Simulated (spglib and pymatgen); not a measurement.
Space group R-3, hexagonal axes (No. 148); a = b = 5.5119 Å, c = 15.5830 Å, α = β = 90.00°, γ = 120.00°

```tsv
atom	site	symmetry	x	y	z
Li	6c	3.	0.0000	0.0000	0.3461
Li	18f	1	0.0177	0.3153	0.2118
Pb	3a	-3.	0.0000	0.0000	0.0000
O	18f	1	0.0129	0.3258	0.0840
```

**Question.** Describe the stacking of atomic layers parallel to (001) and the surface mesh of an ideal cut.

**Answer.** Surface mesh 5.512 Å × 5.512 Å, angle 120.0°, area 26.31 Å². The stacking repeats (up to a lateral shift) every 5.194 Å. Layers (atoms within 0.1 Å grouped), per mesh:

| layer | height (Å) | atoms | formal charge | gap to next (Å) |
|---|---|---|---|---|
| 1 | 0.00 | Li3 | +3 | 0.58 |
| 2 | 0.58 | O3 | -6 | 1.11 |
| 3 | 1.69 | Li | +1 | 0.20 |
| 4 | 1.89 | Pb | +4 | 0.20 |
| 5 | 2.09 | Li | +1 | 1.11 |
| 6 | 3.20 | O3 | -6 | 0.58 |
| 7 | 3.79 | Li3 | +3 | 1.41 |

With formal charges Li +1, Pb +4, O -2: the layers are charged, but a repeat unit that starts at layer 1 has no dipole, Tasker type II (non-polar for that cut).

The structure is the DFT-relaxed one (GGA, GGA+U or r2SCAN) of Materials Project entry mp-22538. (spglib and pymatgen; tolerance 0.01 Å.)
